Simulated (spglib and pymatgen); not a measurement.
Simulated powder pattern, Fe Kα, λ = 1.93735 Å (kinematic, ideal powder, no thermal factors, no anomalous dispersion; the 14 strongest lines at most, above 1 %, up to 2θ = 90°):

```csv
2θ (°),I/Imax (%)
17.59,7.7
35.62,5.8
35.94,18
44.54,30
47.98,15
48.24,73
54.61,22
58.28,100
64.18,32
64.81,59
75.42,3.8
76.40,5.3
84.55,5.3
89.73,21
```

### Question
Which structure gives this pattern?
A) Mn2As, P4/nmm, origin choice 1 (No. 129), a = b = 3.6150 Å, c = 6.3349 Å, α = β = γ = 90.00°
B) MnSi, P2₁3 (No. 198), a = b = c = 4.4843 Å, α = β = γ = 90.00°
C) Mn5Ge3, P6₃/mcm (No. 193), a = b = 7.1997 Å, c = 4.9979 Å, α = β = 90.00°, γ = 120.00°
D) Mn3As, Cmcm (No. 63), a = 3.6581 Å, b = 17.0218 Å, c = 3.8766 Å, α = β = γ = 90.00°

### Answer
A, Mn2As, P4/nmm, origin choice 1 (No. 129), a = b = 3.6150 Å, c = 6.3349 Å, α = β = γ = 90.00°

Other candidates: MnSi, DFT-relaxed, Materials Project mp-1431; Mn5Ge3, DFT-relaxed, Materials Project mp-617291; Mn3As, DFT-relaxed, Materials Project mp-2668.

The structure is the DFT-relaxed one (GGA, GGA+U or r2SCAN) of Materials Project entry mp-610522. (spglib and pymatgen; tolerance 0.01 Å.)
